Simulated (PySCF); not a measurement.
Gas-phase reaction: 2 ZrCl3OH + 2 O = ZrCl2(OH)2 + ZrO2 + 4 Cl

Computed with PySCF and rigid-rotor harmonic-oscillator thermochemistry at 1 bar. † marks an energy on the PBE0/def2-TZVP geometry and frequencies; other levels use their own. Open shells (unrestricted): O (multiplicity 3), Cl (multiplicity 2); the rest are closed-shell singlets. Spin-orbit splitting is ignored; it lowers the true energy and changes the entropy of O, Cl. Zr: scalar-relativistic def2 core potential, no spin-orbit coupling. ZrCl3OH, ZrCl2(OH)2: computed as isolated molecules; such fragments, hydroxides, amides, oligomers or adducts are transient or little studied in the gas.

PBE/def2-SVP gives ΔH°(298 K) = 551 kJ.

What do ωB97M-V/def2-TZVP†, PBE0/def2-QZVP†, BLYP/def2-TZVP† give?

ωB97M-V/def2-TZVP†: 631 kJ; PBE0/def2-QZVP†: 612 kJ; BLYP/def2-TZVP†: 484 kJ. For scale, ΔH°(298 K) is 551 kJ at this level, 631 kJ at ωB97M-V/def2-TZVP†, and runs from 220 to 847 kJ over the 18 levels computed († marks an energy on the PBE0/def2-TZVP geometry).
